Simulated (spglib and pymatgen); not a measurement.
## LiInI4: one structure

Space group P2₁/c (No. 14); a = 8.343 Å, b = 7.644 Å, c = 15.226 Å, α = γ = 90.00°, β = 92.82°

| atom | site | symmetry | x | y | z |
|---|---|---|---|---|---|
| Li | 4e | 1 | 0.8569 | 0.4886 | 0.1230 |
| In | 4e | 1 | 0.3031 | 0.6705 | 0.1003 |
| I | 4e | 1 | 0.6838 | 0.1792 | 0.0618 |
| I | 4e | 1 | 0.1782 | 0.3417 | 0.0627 |
| I | 4e | 1 | 0.0588 | 0.8206 | 0.1908 |
| I | 4e | 1 | 0.4160 | 0.1788 | 0.3018 |

### Question
Compute the powder pattern for Mo Kα radiation (λ = 0.71073 Å).

### Answer
Simulated powder pattern, Mo Kα, λ = 0.71073 Å (kinematic, ideal powder, no thermal factors, no anomalous dispersion; the 30 strongest lines at most, above 1 %, up to 2θ = 45°):

| 2θ (°) | d (Å) | I/Imax (%) | hkl |
|---|---|---|---|
| 5.97 | 6.829 | 12 | (011) |
| 7.23 | 5.633 | 18 | (110) |
| 7.56 | 5.391 | 16 | (012) |
| 10.64 | 3.832 | 72 | (-1 1 3) |
| 10.67 | 3.822 | 55 | (020) |
| 11.39 | 3.581 | 77 | (202) |
| 11.98 | 3.404 | 100 | (014) |
| 12.10 | 3.372 | 82 | (121) |
| 12.17 | 3.354 | 99 | (-2 1 2) |
| 12.58 | 3.242 | 15 | (212) |
| 15.47 | 2.640 | 16 | (115) |
| 15.63 | 2.613 | 24 | (222) |
| 15.75 | 2.593 | 15 | (-3 1 1) |
| 18.47 | 2.214 | 43 | (-2 0 6) |
| 18.52 | 2.208 | 83 | (-1 3 3) |
| 20.04 | 2.043 | 48 | (216) |
| 20.22 | 2.025 | 41 | (323) |
| 20.37 | 2.010 | 47 | (410) |
| 21.38 | 1.916 | 18 | (-2 2 6) |
| 21.55 | 1.901 | 14 | (008) |
| 21.69 | 1.888 | 29 | (135)+(027) |
| 21.90 | 1.871 | 26 | (-3 3 1) |
| 21.96 | 1.866 | 14 | (-4 0 4)+(234) |
| 22.04 | 1.859 | 16 | (-1 2 7) |
| 22.19 | 1.846 | 21 | (141) |
| 22.24 | 1.843 | 16 | (-3 2 5) |
| 27.27 | 1.507 | 17 | (129) |
| 27.56 | 1.492 | 21 | (343)+(0 1 10) |
| 27.76 | 1.481 | 16 | (-5 2 3) |
| 32.31 | 1.277 | 16 | (-3 3 9) |

The structure is the DFT-relaxed one (GGA, GGA+U or r2SCAN) of Materials Project entry mp-541001. By spglib and pymatgen, symprec 0.01 Å.
